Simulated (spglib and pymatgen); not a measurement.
Space group Fm-3m (No. 225); a = 8.0069 Å, b = 8.0069 Å, c = 8.0069 Å, α = 90.00°, β = 90.00°, γ = 90.00°

```csv
atom,site,symmetry,x,y,z
Eu,8c,-43m,0.2500,0.2500,0.2500
Mg,4b,m-3m,0.5000,0.5000,0.5000
W,4a,m-3m,0.0000,0.0000,0.0000
O,24e,4m.m,0.0000,0.0000,0.2444
```

Q: List all atoms of the conventional cell.

A: 40 atoms, in fractional coordinates:

```json
[
 {"atom": "Eu", "x": "0.2500", "y": "0.2500", "z": "0.2500"},
 {"atom": "Eu", "x": "0.2500", "y": "0.2500", "z": "0.7500"},
 {"atom": "Eu", "x": "0.2500", "y": "0.7500", "z": "0.2500"},
 {"atom": "Eu", "x": "0.2500", "y": "0.7500", "z": "0.7500"},
 {"atom": "Eu", "x": "0.7500", "y": "0.2500", "z": "0.2500"},
 {"atom": "Eu", "x": "0.7500", "y": "0.2500", "z": "0.7500"},
 {"atom": "Eu", "x": "0.7500", "y": "0.7500", "z": "0.2500"},
 {"atom": "Eu", "x": "0.7500", "y": "0.7500", "z": "0.7500"},
 {"atom": "Mg", "x": "0.0000", "y": "0.0000", "z": "0.5000"},
 {"atom": "Mg", "x": "0.0000", "y": "0.5000", "z": "0.0000"},
 {"atom": "Mg", "x": "0.5000", "y": "0.0000", "z": "0.0000"},
 {"atom": "Mg", "x": "0.5000", "y": "0.5000", "z": "0.5000"},
 {"atom": "W", "x": "0.0000", "y": "0.0000", "z": "0.0000"},
 {"atom": "W", "x": "0.0000", "y": "0.5000", "z": "0.5000"},
 {"atom": "W", "x": "0.5000", "y": "0.0000", "z": "0.5000"},
 {"atom": "W", "x": "0.5000", "y": "0.5000", "z": "0.0000"},
 {"atom": "O", "x": "0.0000", "y": "0.0000", "z": "0.2444"},
 {"atom": "O", "x": "0.0000", "y": "0.0000", "z": "0.7556"},
 {"atom": "O", "x": "0.0000", "y": "0.2444", "z": "0.0000"},
 {"atom": "O", "x": "0.0000", "y": "0.2556", "z": "0.5000"},
 {"atom": "O", "x": "0.0000", "y": "0.5000", "z": "0.2556"},
 {"atom": "O", "x": "0.0000", "y": "0.5000", "z": "0.7444"},
 {"atom": "O", "x": "0.0000", "y": "0.7444", "z": "0.5000"},
 {"atom": "O", "x": "0.0000", "y": "0.7556", "z": "0.0000"},
 {"atom": "O", "x": "0.2444", "y": "0.0000", "z": "0.0000"},
 {"atom": "O", "x": "0.2444", "y": "0.5000", "z": "0.5000"},
 {"atom": "O", "x": "0.2556", "y": "0.0000", "z": "0.5000"},
 {"atom": "O", "x": "0.2556", "y": "0.5000", "z": "0.0000"},
 {"atom": "O", "x": "0.5000", "y": "0.0000", "z": "0.2556"},
 {"atom": "O", "x": "0.5000", "y": "0.0000", "z": "0.7444"},
 {"atom": "O", "x": "0.5000", "y": "0.2444", "z": "0.5000"},
 {"atom": "O", "x": "0.5000", "y": "0.2556", "z": "0.0000"},
 {"atom": "O", "x": "0.5000", "y": "0.5000", "z": "0.2444"},
 {"atom": "O", "x": "0.5000", "y": "0.5000", "z": "0.7556"},
 {"atom": "O", "x": "0.5000", "y": "0.7444", "z": "0.0000"},
 {"atom": "O", "x": "0.5000", "y": "0.7556", "z": "0.5000"},
 {"atom": "O", "x": "0.7444", "y": "0.0000", "z": "0.5000"},
 {"atom": "O", "x": "0.7444", "y": "0.5000", "z": "0.0000"},
 {"atom": "O", "x": "0.7556", "y": "0.0000", "z": "0.0000"},
 {"atom": "O", "x": "0.7556", "y": "0.5000", "z": "0.5000"}
]
```

Coordinates from mp-1205507 of the Materials Project (computed, not measured). Worked out with spglib and pymatgen to 0.01 Å.
